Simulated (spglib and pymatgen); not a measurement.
This cell was written in a non-standard basis with a shifted origin.

```xyz
24
Lattice="-12.1546 -9.8996 4.6634 -12.4205 1.3856 0.3579 10.9103 -1.3628 -4.2459" Properties=species:S:1:pos:R:3 pbc="T T T"
Ce     5.8580    -1.4913    -2.3145
Ce    -3.6651    -3.2457     1.3743
Ce    -5.8987    -5.8147    -0.0104
Ce     1.9937    -1.9451    -3.0535
Ce     1.3086    -8.2849    -0.5870
Ce    -7.9275    -8.5051     0.7619
Ce    -2.2204    -7.0447     0.7910
Ce     3.5420    -4.9454    -1.4350
Ce   -11.6306    -9.6125     4.4312
Ce    -1.7095    -2.2820    -1.6170
Ce   -11.2326    -4.0363     2.0718
Ce   -15.3088    -8.3826     3.6298
Co    -6.8064    -6.4261     2.5759
Co    -1.0540    -4.4170     0.3533
Co   -10.7229    -9.0011     1.8448
Co    -4.3206    -1.1107    -0.5959
Ge    -3.0783    -4.9057    -1.1007
Ge   -12.4265    -7.2784     2.5166
Ge    -5.1028    -8.1488     1.9041
Ge     0.9788    -3.1610    -0.4290
Ge    -8.8421    -9.8116     3.3469
Ge    -6.3534    -2.3667     0.1863
Ge    -8.6871    -5.6156     1.0738
Ge     8.6140    -1.9848    -3.3879
```

Find the space group, the conventional cell and the occupied Wyckoff positions.

Orthorhombic, point group mmm, Pearson symbol oP24; the primitive cell holds 24 atoms. Sites, in one of the equivalent choices of origin:

Space group Pnma (No. 62); a = 11.7864 Å, b = 4.1711 Å, c = 11.3386 Å, α = 90.00°, β = 90.00°, γ = 90.00°

```tsv
atom	site	symmetry	x	y	z
Ce	4c	.m.	0.0508	0.2500	0.3735
Ce	4c	.m.	0.2257	0.2500	0.7013
Ce	4c	.m.	0.3822	0.2500	0.4435
Co	4c	.m.	0.1300	0.2500	0.1305
Ge	4c	.m.	0.0202	0.7500	0.1882
Ge	4c	.m.	0.1988	0.7500	0.4983
```

Structure: Materials Project mp-1214556, relaxed with DFT. By spglib and pymatgen, symprec 0.01 Å.
